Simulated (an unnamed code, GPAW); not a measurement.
**Screening of a field by 2H-HfCl2 monolayer**

Aim: the dipole that a field along the normal induces in 2H-HfCl2 monolayer.

Main program and level: GPAW 26.7.0 and the unnamed code; unnamed-code plane waves; layer without images along its normal, relaxation of atoms and in-plane cell, in the first sound run; inputs show where later runs differ.

Report form: the programs' logs are mostly left out.

### 1. Set-up

The cell holds 3 atoms: 2 Cl and 1 Hf. Cell: a = 3.561 Å, b = 3.561 Å, c = 19.508 Å, α = 90.0°, β = 90.0°, γ = 120.0°. Vacuum lies along c.

### 2. Relaxation

Forces are removed first; all later runs use this geometry.

input.yaml

```yaml
crystal:
  lattice:
    - [3.5607, 0.0, 0.0]
    - [-1.78035, 3.0836566553, 0.0]
    - [0.0, 0.0, 19.5084534609]
  atoms:
    - { symbol: Cl, position: [0.3333333333, 0.6666666667, 0.4100786367] }
    - { symbol: Hf, position: [0.0, 0.0, 0.5] }
    - { symbol: Cl, position: [0.3333333333, 0.6666666667, 0.5899213633] }
  periodic: [true, true, false]
kpoints:
  mp_grid: { grid: [9, 9, 1] }
hamiltonian:
  xc: pbe
scf:
  occupations: { method: fermi_dirac, width: 0.05 }
relax:
  f_tol: 0.01
  max_steps: 90
  cell: {}
```

Started as:

```sh
dft run input.yaml --threads 4 --pin off --max-ram 8192MiB --backend cpu --events-out ev --progress --plain --runs-dir out
```

Elapsed: 8.3 s, on 4 threads of Intel Xeon 6975P-C (Granite Rapids), shared host; peak memory 0.67 GiB.

Step by step:

```tsv
step	energy less that of the first step (eV)	largest force component (eV/Å)	volume (Å³)
1	0.0000	0.7208	338.37
2	-0.2706	0.5571	306.28
3	-0.3086	0.1546	295.31
4	-0.3144	0.0185	299.79
5	-0.3145	0.0031	299.19
6*	-0.3139	0.0033	299.19
```

Relaxation steps marked * repeat the geometry before them on a plane-wave basis chosen anew for their cell, so energy and pressure can jump there.

The run keeps the 12 symmetry operations that it works with, so distortions that break them were not tested.

```tsv
cell as run	before	after	change
a (Å)	3.561	3.348	-6.0 %
b (Å)	3.561	3.348	-6.0 %
```

The atoms that moved most (Å, along periodic axes as changes of fractional coordinates times the final cell, across vacuum about the mean position):

```tsv
atom	dx	dy	dz	length
Cl1	0.000	0.000	0.023	0.023
Cl3	0.000	0.000	-0.023	0.023
```

Final coordinates:

```xyz
3
Lattice="3.3482 0.0000 0.0000 -1.6741 2.8996 0.0000 0.0000 0.0000 30.8169" Properties=species:S:1:pos:R:3
Cl    0.0000    1.9331    8.0228
Hf    0.0000    0.0000    9.7542
Cl    0.0000    1.9331   11.4856
```

This step gave:

* free energy: -17884.8948 eV
* gap by band count: 0.9999 eV
* symmetry operations: 12

The relaxation lowered the energy of the cell by 0.314 eV.

### 3. The slab's potential

The work function is the vacuum plateau of the electrostatic potential less the Fermi level; a dipole layer lets the two faces have plateaus of their own.

This step: GPAW, PAW setups; slab in vacuum (GPAW 26.7.0).

The cell differs from the one that the last finished run ended in (c 30.817 → 19.463 Å).

run.py

```python
import json
import numpy as np
from ase import Atoms
from gpaw import GPAW, PW

slab = Atoms(
    ['Cl', 'Hf', 'Cl'],
    positions=[
        [-0.00000, 1.93308, 8.00000],
        [-0.00000, -0.00000, 9.73141],
        [-0.00000, 1.93308, 11.46283]],
    cell=[[3.3482, -0.0, 0.0], [-1.6741, 2.89962, 0.0], [0.0, 0.0, 19.4628]],
    pbc=[True, True, False])

slab.calc = GPAW(mode=PW(400), xc='PBE', kpts={'size': (9, 9, 1), 'gamma': True},
                 occupations={'name': 'fermi-dirac', 'width': 0.05}, nbands='140%',
                 convergence={'density': 1e-05}, maxiter=200,
                 poissonsolver={'dipolelayer': 'xy'},
                 symmetry={'tolerance': 1e-3}, txt='slab.txt')
result = {}
energy = slab.get_potential_energy()
fermi = slab.calc.get_fermi_level()
v = slab.calc.get_electrostatic_potential().mean((0, 1)) - fermi
n = slab.calc.get_pseudo_density().mean((0, 1))
L = slab.cell[2, 2]
z = np.arange(len(v)) * L / len(v)
low, high = slab.positions[:, 2].min(), slab.positions[:, 2].max()
below, above = np.interp([low - 5.8, high + 5.8], z, v)
slopes = [np.interp(x, z, np.gradient(v, z)) for x in (low - 5.8, high + 5.8)]
eps = np.array([[slab.calc.get_eigenvalues(k, s) for k in range(len(slab.calc.get_ibz_k_points()))]
                for s in range(slab.calc.get_number_of_spins())]) - fermi
top, bottom = eps[eps < 0].max(), eps[eps > 0].min()
dipole = slab.get_dipole_moment()[2]
print(f'energy {energy:.4f} eV, Fermi level {fermi:.4f} eV, dipole {dipole:.5f} e A')
print(f'potential 5.8 A off the faces, from the Fermi level: lower {below:.4f} eV, upper {above:.4f} eV')
print(f'slope of the potential there: lower {slopes[0]:.5f}, upper {slopes[1]:.5f} eV/A')
print(f'nearest levels on the mesh: {top:.4f} and {bottom:.4f} eV')
print('magnetic moment', round(slab.get_magnetic_moment(), 3))
result.update(energy=energy, fermi=fermi, dipole=dipole, below=below, above=above, slopes=slopes, edges=[top, bottom],
              z=z.tolist(), v=v.tolist(), n=n.tolist(), positions=slab.positions.tolist(),
              forces=slab.get_forces(apply_constraint=False).tolist(), moments=slab.get_magnetic_moments().tolist())
json.dump(result, open('result.json', 'w'))
```

Started as:

```sh
OMP_NUM_THREADS=1 OPENBLAS_NUM_THREADS=1 python run.py
```

This step gave:

```yaml
dipole_along_the_normal: 2.43e-4 e·Å
levels_nearest_the_fermi_level_on_the_mesh: -0.4696, 0.5286 eV from the Fermi level
upper_work_function: 3.258 eV
lower_work_function: 3.264 eV
upper_ionisation_energy: 3.728 eV
```

Table of electrostatic potential energy of an electron (without an applied field's), less the Fermi level, planar mean by z:

```tsv
z (Å)	electrostatic potential energy of an electron (without an applied field's), less the Fermi level, planar mean (eV)
0.0	3.26
0.5	3.26
1.0	3.26
1.5	3.26
2.0	3.26
2.5	3.26
3.0	3.26
3.5	3.26
4.0	3.26
4.5	3.26
5.0	3.26
5.5	3.25
6.0	3.21
6.5	2.98
7.0	1.70
7.5	-5.00
8.0	-18.7
8.5	-7.65
9.0	-7.56
9.5	-18.9
10.0	-18.0
10.5	-7.02
11.0	-8.34
11.5	-18.3
12.0	-4.02
12.5	1.87
13.0	3.00
13.5	3.21
14.0	3.25
14.5	3.26
15.0	3.26
15.5	3.26
16.0	3.26
16.5	3.26
17.0	3.26
17.5	3.26
18.0	3.26
18.5	3.26
19.0	3.26
```

The pseudo valence density, planar mean by z:

z (Å), pseudo valence density, planar mean (e/Å³) and a bar from the least value:
```
     0.00       0.00 
     0.43       0.00 
     1.08       0.00 
     1.51       0.00 
     2.16       0.00 
     2.60       0.00 
     3.03       0.00 
     3.68       0.00 
     4.11       0.00 
     4.76       0.00 
     5.19       0.00 
     5.62       0.00 
     6.27       0.01 
     6.70       0.04 #
     7.35       0.28 #########
     7.79       0.48 ###############
     8.22       0.52 #################
     8.87       0.34 ###########
     9.30       0.61 ####################
     9.95       0.93 ##############################
    10.38       0.40 #############
    11.03       0.50 ################
    11.46       0.46 ###############
    11.89       0.43 ##############
    12.54       0.08 ##
    12.98       0.02 #
    13.62       0.00 
    14.06       0.00 
    14.49       0.00 
    15.14       0.00 
    15.57       0.00 
    16.22       0.00 
    16.65       0.00 
    17.08       0.00 
    17.73       0.00 
    18.17       0.00 
    18.81       0.00 
    19.25       0.00
```

The layer is gapped, so the Fermi level lies somewhere inside the gap, set by smearing and numerics, and these work functions are no property of the material; the band edges below the vacuum level are. The potential is flat to 1.2e-5 eV/Å where it is read, so the vacuum is wide enough. The geometry is the other program's minimum; here the largest force on a free atom is 0.0017 eV/Å.

### 4. In a field

A uniform field along the normal polarises the slab; the atoms stay fixed, so this is the electronic response alone.

Edit run.py of step 3 so:

```diff
@@ -4,2 +4,3 @@
 from gpaw import GPAW, PW
+from gpaw.external import ConstantElectricField
 
@@ -18,2 +19,3 @@
                  poissonsolver={'dipolelayer': 'xy'},
+                 external=ConstantElectricField(-0.2, [0, 0, 1]),
                  symmetry={'tolerance': 1e-3}, txt='slab.txt')
```

This step gave:

| Property | Result |
| --- | --- |
| dipole along the normal | -0.05246 e·Å |
| levels nearest the Fermi level on the mesh | -0.4688, 0.5278 eV from the Fermi level |
| potential below the slab, the applied field's own ramp left out | 2.776 eV from the Fermi level |
| potential above the slab, the applied field's own ramp left out | 3.753 eV from the Fermi level |

Table of electrostatic potential energy of an electron (without an applied field's), less the Fermi level, planar mean by z:

```tsv
z (Å)	electrostatic potential energy of an electron (without an applied field's), less the Fermi level, planar mean (eV)
0	3.26
1	2.78
2	2.78
3	2.78
4	2.78
5	2.77
6	2.72
7	1.25
8	-19.0
9	-7.69
10	-18.0
11	-8.12
12	-3.63
13	3.48
14	3.74
15	3.75
16	3.75
17	3.75
18	3.75
19	3.75
```

Force by atom:

```tsv
atom	x (eV/Å)	y (eV/Å)	z (eV/Å)	size
Cl1	0.0000	0.0000	0.0270	0.0270
Hf2	0.0000	0.0000	-0.0522	0.0522
Cl3	0.0000	0.0000	0.0252	0.0252
```

The dipole is now -0.0525 e Å, against 2.4e-4 in the run without a field.

### 5. Field on

Edit run.py of step 4 so:

```diff
@@ -19,3 +19,3 @@
                  poissonsolver={'dipolelayer': 'xy'},
-                 external=ConstantElectricField(-0.2, [0, 0, 1]),
+                 external=ConstantElectricField(-0.1, [0, 0, 1]),
                  symmetry={'tolerance': 1e-3}, txt='slab.txt')
```

Numbers from this step:

```
dipole along the normal                                         : -0.02622 e·Å
levels nearest the Fermi level on the mesh                      : -0.4694, 0.5284 eV from the Fermi level
potential below the slab, the applied field's own ramp left out : 3.017 eV from the Fermi level
potential above the slab, the applied field's own ramp left out : 3.506 eV from the Fermi level
```

The electrostatic potential energy of an electron (without an applied field's), less the Fermi level, planar mean by z:

```tsv
z (Å)	electrostatic potential energy of an electron (without an applied field's), less the Fermi level, planar mean (eV)
0.0	3.26
0.5	3.02
1.0	3.02
1.5	3.02
2.0	3.02
2.5	3.02
3.0	3.02
3.5	3.02
4.0	3.02
4.5	3.02
5.0	3.01
5.5	3.01
6.0	2.96
6.5	2.74
7.0	1.48
7.5	-5.19
8.0	-18.9
8.5	-7.76
9.0	-7.63
9.5	-18.9
10.0	-18.0
10.5	-6.95
11.0	-8.23
11.5	-18.1
12.0	-3.82
12.5	2.10
13.0	3.24
13.5	3.45
14.0	3.49
14.5	3.50
15.0	3.51
15.5	3.51
16.0	3.51
16.5	3.51
17.0	3.51
17.5	3.51
18.0	3.51
18.5	3.51
19.0	3.51
```

The dipole is now -0.0262 e Å, against 2.4e-4 in the run without a field.

### 6. Field on

Edit run.py of step 5 so:

```diff
@@ -19,3 +19,3 @@
                  poissonsolver={'dipolelayer': 'xy'},
-                 external=ConstantElectricField(-0.1, [0, 0, 1]),
+                 external=ConstantElectricField(-0.05, [0, 0, 1]),
                  symmetry={'tolerance': 1e-3}, txt='slab.txt')
```

The electrostatic potential energy of an electron (without an applied field's), less the Fermi level, planar mean by z:

```tsv
z (Å)	electrostatic potential energy of an electron (without an applied field's), less the Fermi level, planar mean (eV)
0.0	3.26
0.5	3.14
1.0	3.14
1.5	3.14
2.0	3.14
2.5	3.14
3.0	3.14
3.5	3.14
4.0	3.14
4.5	3.14
5.0	3.14
5.5	3.13
6.0	3.08
6.5	2.86
7.0	1.59
7.5	-5.09
8.0	-18.8
8.5	-7.70
9.0	-7.59
9.5	-18.9
10.0	-18.0
10.5	-6.98
11.0	-8.29
11.5	-18.2
12.0	-3.92
12.5	1.99
13.0	3.12
13.5	3.33
14.0	3.37
14.5	3.38
15.0	3.38
15.5	3.38
16.0	3.38
16.5	3.38
17.0	3.38
17.5	3.38
18.0	3.38
18.5	3.38
19.0	3.38
```

### 7. Field on

Edit run.py of step 6 so:

```diff
@@ -19,3 +19,3 @@
                  poissonsolver={'dipolelayer': 'xy'},
-                 external=ConstantElectricField(-0.05, [0, 0, 1]),
+                 external=ConstantElectricField(0.05, [0, 0, 1]),
                  symmetry={'tolerance': 1e-3}, txt='slab.txt')
```

### 8. Field on

Edit run.py of step 7 so:

```diff
@@ -19,3 +19,3 @@
                  poissonsolver={'dipolelayer': 'xy'},
-                 external=ConstantElectricField(0.05, [0, 0, 1]),
+                 external=ConstantElectricField(0.1, [0, 0, 1]),
                  symmetry={'tolerance': 1e-3}, txt='slab.txt')
```

The dipole is now 0.0262 e Å, against 2.4e-4 in the run without a field.

### 9. In a field

Edit run.py of step 8 so:

```diff
@@ -19,3 +19,3 @@
                  poissonsolver={'dipolelayer': 'xy'},
-                 external=ConstantElectricField(0.1, [0, 0, 1]),
+                 external=ConstantElectricField(0.2, [0, 0, 1]),
                  symmetry={'tolerance': 1e-3}, txt='slab.txt')
```

Table of electrostatic potential energy of an electron (without an applied field's), less the Fermi level, planar mean by z:

```tsv
z (Å)	electrostatic potential energy of an electron (without an applied field's), less the Fermi level, planar mean (eV)
0	3.26
1	3.75
2	3.75
3	3.75
4	3.75
5	3.75
6	3.69
7	2.14
8	-18.4
9	-7.44
10	-18.1
11	-8.56
12	-4.41
13	2.54
14	2.77
15	2.78
16	2.78
17	2.78
18	2.78
19	2.78
```

The dipole is now 0.0525 e Å, against 2.4e-4 in the run without a field.

### 10. In a field

Edit run.py of step 9 so:

```diff
@@ -19,3 +19,3 @@
                  poissonsolver={'dipolelayer': 'xy'},
-                 external=ConstantElectricField(0.2, [0, 0, 1]),
+                 external=ConstantElectricField(0.3, [0, 0, 1]),
                  symmetry={'tolerance': 1e-3}, txt='slab.txt')
```

Table of electrostatic potential energy of an electron (without an applied field's), less the Fermi level, planar mean by z:

```tsv
z (Å)	electrostatic potential energy of an electron (without an applied field's), less the Fermi level, planar mean (eV)
0.0	3.27
0.5	4.00
1.0	4.00
1.5	4.00
2.0	4.00
2.5	4.00
3.0	4.00
3.5	4.00
4.0	4.00
4.5	4.00
5.0	4.00
5.5	3.99
6.0	3.93
6.5	3.69
7.0	2.37
7.5	-4.42
8.0	-18.3
8.5	-7.33
9.0	-7.37
9.5	-18.8
10.0	-18.1
10.5	-7.21
11.0	-8.67
11.5	-18.7
12.0	-4.60
12.5	1.21
13.0	2.30
13.5	2.49
14.0	2.53
14.5	2.53
15.0	2.54
15.5	2.54
16.0	2.54
16.5	2.54
17.0	2.54
17.5	2.54
18.0	2.54
18.5	2.54
19.0	2.54
```

The dipole is now 0.0787 e Å, against 2.4e-4 in the run without a field.

### 11. The series

The members are put on one axis.

This step: induced dipole against applied field (GPAW 26.7.0).

Table of dipole along the normal by field:

```tsv
field (V/Å)	dipole along the normal (e·Å)
-0.200	-0.0525
-0.100	-0.0262
-0.050	-0.0131
0.000	2.4e-4
0.050	0.0131
0.100	0.0262
0.200	0.0525
0.300	0.0787
```

### 12. A changed run

One more run, with changed settings.

This step: GPAW, PAW setups; slab in vacuum (GPAW 26.7.0).

Edit run.py of step 10 so:

```diff
@@ -4,3 +4,2 @@
 from gpaw import GPAW, PW
-from gpaw.external import ConstantElectricField
 
@@ -17,5 +16,4 @@
                  occupations={'name': 'fermi-dirac', 'width': 0.05}, nbands='140%',
-                 convergence={'density': 1e-05}, maxiter=200,
+                 convergence={'density': 1e-05}, maxiter=6,
                  poissonsolver={'dipolelayer': 'xy'},
-                 external=ConstantElectricField(0.3, [0, 0, 1]),
                  symmetry={'tolerance': 1e-3}, txt='slab.txt')
```

The run stopped without converging, so none of its numbers is a property of the system.

The fault put into the input: too few SCF iterations (maxiter = 6).

### 13. Outcome

| Property | Result |
| --- | --- |
| work function, upper and lower face (Fermi level placed in the gap by the smearing) | 3.258 and 3.264 eV |
| ionisation energy from the upper face (highest filled level on the mesh) | 3.73 eV |
| electron affinity from the upper face (lowest empty Kohn-Sham level on the mesh) | 2.73 eV |
| dipole along the normal | 2.4e-4 e Å |
| induced dipole per field | 0.262 e Å per V/Å |
| out-of-plane polarisability per area, α/(ε0 A) | 4.89 Å |

In words: The field induces 0.262 e Å per V/Å, a polarisable thickness α/(ε0 A) of 4.89 Å beside 3.46 Å between the outermost nuclei. A perfect conductor would give the distance between its two image planes; a dielectric of thickness t gives t(1 - 1/ε). The levels nearest the Fermi level on the mesh lie 0.998 eV apart, so the slab is gapped there: the smearing puts the Fermi level inside the gap, and from either face the ionisation energy is the work function plus 0.47 eV. Both are Kohn-Sham levels on the mesh, and semilocal gaps are too small, so the affinity tends to come out too large and the ionisation energy too small. The induced dipole is linear in the field over this range. The starting lattice was a guess from atomic radii; the relaxation moved it by -6 %. With elements this heavy, spin-orbit coupling can move band edges by tenths of an eV. The small printed dipole stands for a step of -4.5 meV from the lower to the upper face, and the probes find -5.5 meV; values this small are near the numerical noise of both. The layer's cell and atoms come from the relaxation; spin-orbit coupling and temperature are left out.

[Logs are printed without paths, hosts, clocks, repeated set-up lines and the standing remarks that a program may print on its own settings, such as how far it seeks lower states.]

[Hosts, paths, dates, database ids (printed as entryN), source tags and the programs' standing remarks are cut or masked in the printed files.]
